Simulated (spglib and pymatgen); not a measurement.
Space group Cmcm (No. 63); a = 4.3375 Å, b = 10.4327 Å, c = 7.2938 Å, α = 90.00°, β = 90.00°, γ = 90.00°

| atom | site | symmetry | x | y | z |
|---|---|---|---|---|---|
| Tb | 4c | m2m | 0.0000 | 0.4314 | 0.2500 |
| In | 8f | m.. | 0.0000 | 0.1442 | 0.0499 |
| Ni | 4c | m2m | 0.0000 | 0.7121 | 0.2500 |

List the spots of the zero-order Laue zone for the beam along [111].

one of each Friedel pair, out to 0.92 1/Å (kinematic intensities, thin crystal, no double diffraction; above 0.5 % of the strongest):

```json
[
 {"hkl": "0 2 -2", "g (1/Å)": "0.335", "d (Å)": "2.989", "I (%)": "8.4"},
 {"hkl": "1 1 -2", "g (1/Å)": "0.371", "d (Å)": "2.697", "I (%)": "100"},
 {"hkl": "1 -3 2", "g (1/Å)": "0.459", "d (Å)": "2.177", "I (%)": "36"},
 {"hkl": "2 -2 0", "g (1/Å)": "0.499", "d (Å)": "2.003", "I (%)": "0.9"},
 {"hkl": "2 -4 2", "g (1/Å)": "0.659", "d (Å)": "1.517", "I (%)": "20"},
 {"hkl": "1 3 -4", "g (1/Å)": "0.661", "d (Å)": "1.513", "I (%)": "1.8"},
 {"hkl": "0 4 -4", "g (1/Å)": "0.669", "d (Å)": "1.494", "I (%)": "1.0"},
 {"hkl": "3 -3 0", "g (1/Å)": "0.749", "d (Å)": "1.335", "I (%)": "18"},
 {"hkl": "3 -1 -2", "g (1/Å)": "0.750", "d (Å)": "1.333", "I (%)": "29"},
 {"hkl": "3 -5 2", "g (1/Å)": "0.885", "d (Å)": "1.130", "I (%)": "0.6"},
 {"hkl": "3 1 -4", "g (1/Å)": "0.888", "d (Å)": "1.126", "I (%)": "3.0"},
 {"hkl": "2 -6 4", "g (1/Å)": "0.919", "d (Å)": "1.088", "I (%)": "1.8"}
]
```

Structure: Materials Project mp-672325, relaxed with DFT. Worked out with spglib and pymatgen to 0.01 Å.
